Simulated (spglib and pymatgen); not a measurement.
Na6S2ClO8F: one structure

```cif
data_Cl4F4Na24O32S8
_chemical_formula_sum 'Na24 S8 Cl4 O32 F4'
_space_group_name_H-M_alt 'Fm-3m'
_space_group_IT_number 225
_space_group_name_Hall '-F 4 2 3'
_cell_length_a 9.98956
_cell_length_b 9.98956
_cell_length_c 9.98956
_cell_angle_alpha 90.000
_cell_angle_beta 90.000
_cell_angle_gamma 90.000
loop_
_atom_site_label
_atom_site_type_symbol
_atom_site_symmetry_multiplicity
_atom_site_Wyckoff_symbol
_atom_site_fract_x
_atom_site_fract_y
_atom_site_fract_z
_atom_site_occupancy
Na1 Na 24 e 0.00000 0.00000 0.22184 1
S1 S 8 c 0.25000 0.25000 0.25000 1
Cl1 Cl 4 b 0.50000 0.50000 0.50000 1
O1 O 32 f 0.16455 0.16455 0.16455 1
F1 F 4 a 0.00000 0.00000 0.00000 1
```

Problem. Compute the powder pattern for Cu Kα radiation (λ = 1.54184 Å).

Solution. Simulated powder pattern, Cu Kα, λ = 1.54184 Å (kinematic, ideal powder, no thermal factors, no anomalous dispersion; the 30 strongest lines at most, above 1 %, up to 2θ = 90°):

```
2θ (°)  I/Imax (%)          hkl
------  ----------  -----------
15.36           13        (111)
17.76          7.6        (200)
25.22          100        (220)
29.66           35        (311)
31.01           77        (222)
35.96           48        (400)
40.38           16        (420)
44.43          6.7        (422)
47.28           45  (333)+(511)
51.77           71        (440)
54.33          1.3        (531)
55.17           12        (600)
58.43          2.1        (620)
61.58           11        (622)
64.64           13        (444)
66.89          5.2  (551)+(711)
70.55           17        (642)
72.71           15  (731)+(553)
76.25          4.1        (800)
78.35          1.3        (733)
79.05          1.9  (644)+(820)
81.81           11  (660)+(822)
83.88          1.2  (555)+(751)
84.56          9.1        (662)
87.30           19        (840)
89.35          4.1  (753)+(911)
```

Structure: Materials Project mp-23657, relaxed with DFT. (spglib and pymatgen; tolerance 0.01 Å.)
